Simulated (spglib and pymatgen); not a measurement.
Simulated powder pattern, Cu Kα, λ = 1.54184 Å (kinematic, ideal powder, no thermal factors, no anomalous dispersion; the 14 strongest lines at most, above 1 %, up to 2θ = 90°):

```tsv
2θ (°)	I/Imax (%)
19.61	34
22.31	56
26.00	73
26.02	36
28.51	37
29.46	99
29.99	49
30.54	37
30.93	100
33.33	95
36.72	52
46.47	60
51.78	33
58.38	37
```

### Question
Which structure gives this pattern?
(A) Tl2Cu2SnS4, Ibam (No. 72), a = 5.3186 Å, b = 11.6453 Å, c = 13.6967 Å, α = β = γ = 90.00°
(B) Er3Tl2Cu5S8, Cm (No. 8), a = 13.8265 Å, b = 3.9082 Å, c = 14.4216 Å, α = γ = 90.00°, β = 111.26°
(C) Er2TlCu3S5, Cmcm (No. 63), a = 3.9094 Å, b = 13.8174 Å, c = 16.3112 Å, α = β = γ = 90.00°
(D) RbEr2Cu3S5, Cmcm (No. 63), a = 3.9331 Å, b = 13.9136 Å, c = 16.4334 Å, α = β = γ = 90.00°

### Answer
B, Er3Tl2Cu5S8, Cm (No. 8), a = 13.8265 Å, b = 3.9082 Å, c = 14.4216 Å, α = γ = 90.00°, β = 111.26°

Other candidates: Tl2Cu2SnS4, DFT-relaxed, Materials Project mp-18240; RbEr2Cu3S5, DFT-relaxed, Materials Project mp-17344; Er2TlCu3S5, DFT-relaxed, Materials Project mp-1192137.

Structure: Materials Project mp-1189719, relaxed with DFT. Analysis: spglib and pymatgen, 0.01 Å.
